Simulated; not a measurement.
# Ga(1−x)In(x)P (zinc blende start): ordered cells across the composition range, part 2 of 2

Aim: how do volume, mixing energy and zone-centre response change with x in Ga(1−x)In(x)P (zinc blende start)?

DFT LDA, scalar-relativistic, plane waves, PAW; PAW set soft_1.

So far, highest mode at the zone centre of this cell (no LO-TO term) (cm⁻¹): step 4 (zone-centre modes of the member: x = 0) 367; step 7 (modes of this member: x = 1) 325. The relaxed cell has a = 3.954, c = 5.644 Å (conventional setting).

In doubt: the program warns that the response may not be converged on this k-mesh (step 10), which bears on the force constants and all frequencies.

## (9) A member of the series: x = 0.5

The relaxation for x = 0.5 is finished with tight tolerances.

The input, input.yaml:

```yaml
crystal:
  lattice:
    - [5.5917227521, 0.0, 0.0]
    - [0.0, 5.5917227521, 0.0]
    - [0.0, 0.0, 5.643608689]
  atoms:
    - { symbol: P, position: [0.25, 0.25, 0.2712621572] }
    - { symbol: P, position: [0.75, 0.75, 0.2712621572] }
    - { symbol: P, position: [0.75, 0.25, 0.7287378428] }
    - { symbol: P, position: [0.25, 0.75, 0.7287378428] }
    - { symbol: Ga, position: [0.5, 0.0, 0.5] }
    - { symbol: Ga, position: [0.0, 0.5, 0.5] }
    - { symbol: In, position: [0.0, 0.0, 0.0] }
    - { symbol: In, position: [0.5, 0.5, 0.0] }
kpoints:
  mp_grid: { grid: [6, 6, 6] }
hamiltonian:
  xc: lda
  pseudopotentials: { kind: paw, paw: { folder: soft_1 }, xc_functional: pbe }
scf:
  occupations: { method: fixed }
output:
  forces: true
  stress: true
  eigenvalues: true
relax:
  adjacent_minimum: "off"
  f_tol: 0.001
  max_steps: 60
  cell: { stress_tol: 0.01 }
```

Launch:

```bash
dft run input.yaml --threads 4 --pin off --max-ram 16384MiB --backend cpu --events-out ev --progress --plain --runs-dir out
```

Elapsed: 27 s, on 4 threads of Arm Neoverse V1, shared host; peak memory 0.58 GiB.

Little changed from the start: no atom moved by 0.005 Å and no cell edge by 0.1 %.

The largest force component left is 0.46 meV/Å.

## (10) Zone-centre modes of the member: x = 0.5

The zone-centre modes follow for x = 0.5, with the response to a field. This cell is a multiple of the primitive cell of the parent lattice, whose zone-edge modes fold onto its centre.

input.yaml, the sections that differ from step 9:

```yaml
crystal:
  lattice:
    - [5.5916362634, 0.0, 0.0]
    - [0.0, 5.5916362634, 0.0]
    - [0.0, 0.0, 5.6433138818]
  atoms:
    - { symbol: P, position: [0.25, 0.25, 0.2712212318] }
    - { symbol: P, position: [0.75, 0.75, 0.2712212318] }
    - { symbol: P, position: [0.75, 0.25, 0.7287787682] }
    - { symbol: P, position: [0.25, 0.75, 0.7287787682] }
    - { symbol: Ga, position: [0.5, 0.0, 0.5] }
    - { symbol: Ga, position: [0.0, 0.5, 0.5] }
    - { symbol: In, position: [0.0, 0.0, 0.0] }
    - { symbol: In, position: [0.5, 0.5, 0.0] }
output:
  eigenvalues: true
phonons:
  method: dfpt
  dielectric: true
  rigid_motions: translations
# kpoints, hamiltonian, scf: as in step 9
# relax: removed
```

Elapsed: 5 min, on 4 threads; peak memory 3.6 GiB; 19 min of CPU time.

Without the LO-TO term. Patterns of degenerate modes are one choice out of their space. Modes at Γ, with each element's share of the kinetic energy:

```csv
mode,frequency (cm⁻¹),P %,Ga %,In %
1,0.0,25,28,47
2,0.0,25,28,47
3,0.0,25,28,47
4,68.5,16,0,84
5,79.0,15,23,61
6,79.0,15,23,61
7,80.4,18,45,37
8,80.4,18,45,37
9,98.5,18,82,0
10,213.0,3,51,46
11,216.0,2,66,32
12,216.0,2,66,32
13,324.7,80,4,16
14,324.7,80,4,16
15,329.4,82,18,0
16,335.6,100,0,0
17,335.9,72,20,7
18,339.1,83,10,7
19,339.1,83,10,7
20,340.0,77,23,1
21,340.0,77,23,1
22,343.0,84,0,16
23,344.8,100,0,0
24,348.5,100,0,0
```

Levels of the cell without the LO-TO term. Infrared lines, with heights relative to the strongest:

```csv
position (cm⁻¹),lines merged,relative intensity
68,1,0.0
79,1,0.0
80,1,0.2
98,1,0.0
213,1,1.1
216,1,0.0
325,1,100
329,1,0.0
336,2,66
339,1,0.0
340,1,45
343,1,0.0
345,1,0.0
348,1,0.0
```

Without the field, and with the three translations set apart, the lowest mode of the cell is real, 68.5 cm⁻¹, and the highest lies at 348.5 cm⁻¹.

The log warns of the k mesh: “the force constants stand on the 6×6×6 k-mesh, whose period is 8.73 times the interband length at k = (0.0000, 0.0000, 0.0000), direct gap 0.929 eV, under 14: take them and everything formed from them as unconverged”. So the frequencies of this run count as unconverged too.

## (11) All members side by side

The members are set side by side, also those not shown above.

One ordering for each x; the mixing energy is counted from the straight line between the two end members. Cells along the composition range:

```csv
x,space group,mixing energy (meV/atom),volume (Å³/atom),first cell vector (Å),third cell vector (Å),gap on mesh (eV)
0,F-43m,0,19.59,5.391,5.391,1.387
0.25,P-43m,21.18,20.81,5.501,5.501,1.177
0.5,P-4m2,24.45,22.06,5.592,5.643,0.929
0.75,P-43m,16.04,23.36,5.717,5.717,0.7901
1,F-43m,0,24.73,5.827,5.827,0.5758
```

Levels at the zone centre of the cell, translations apart; modes folded in from the zone edge are among them, so a column need not follow one mode; no LO-TO term but where the field is named. The axis is the Cartesian z axis of the cell. Zone-centre values along the composition range:

```csv
x,lowest level (cm⁻¹),highest level (cm⁻¹),IR-weighted mean mode (cm⁻¹),ε∞ along the axis,"ε∞ across the axis, mean",ε0 along the axis,"ε0 across the axis, mean","largest Born charge in size, a third of the trace (e)","top mode with the field, highest of q along x, y and z (cm⁻¹)"
0,101.5,367.1,365,10.64,10.64,12.49,12.49,2.049,395.3
0.25,81.6,364.9,346.2,10.98,10.98,13.12,13.12,2.217,378.9
0.5,68.54,348.5,330.7,11.29,11.25,13.49,13.72,2.331,366.1
0.75,66.56,334.8,316.9,11.48,11.48,14.04,14.04,2.409,352.1
1,65.55,324.8,303.7,11.78,11.78,14.48,14.48,2.472,336.7
```

## (12) What came out

| Quantity | Value |
| --- | --- |
| members | 5 |
| highest level (no LO-TO term), x = 0 | 367.1 cm⁻¹ |
| highest level (no LO-TO term), x = 1 | 324.8 cm⁻¹ |

**Reading.** The volume departs from the straight line between the end members by at most -0.46 %, at x = 0.5. The mixing energy is largest in size at x = 0.5, +24.4 meV/atom, so these ordered cells lie above the separated end members at zero temperature. The gap on the mesh runs between 0.58 and 1.39 eV, at a semilocal level and read in the zone of the supercell. A cell of 8 atoms repeats one ordering, while a real alloy is disordered, so its lines broaden and gaps and mixing energies differ. With the field response the log warns that the k mesh is coarse for the force constants too, so the frequencies are to be taken as unconverged. These are harmonic frequencies at zero temperature: anharmonic shifts, linewidths and thermal expansion are left out. In at least one run the field response is not settled by the k meshes in reach, so its dielectric tensor, Born charges and longitudinal modes are rough. The PAW files were made for PBE; the program adapts parts of them to the functional of the run, but their partial waves stay those of PBE, an approximation that was not tested in this session.

[Logs are printed without paths, hosts, clocks, repeated set-up lines and the standing remarks that a program may print on its own settings, such as how far it seeks lower states.]

[Hosts, paths, dates, database ids (printed as entryN), source tags and the programs' standing remarks are cut or masked in the printed files.]
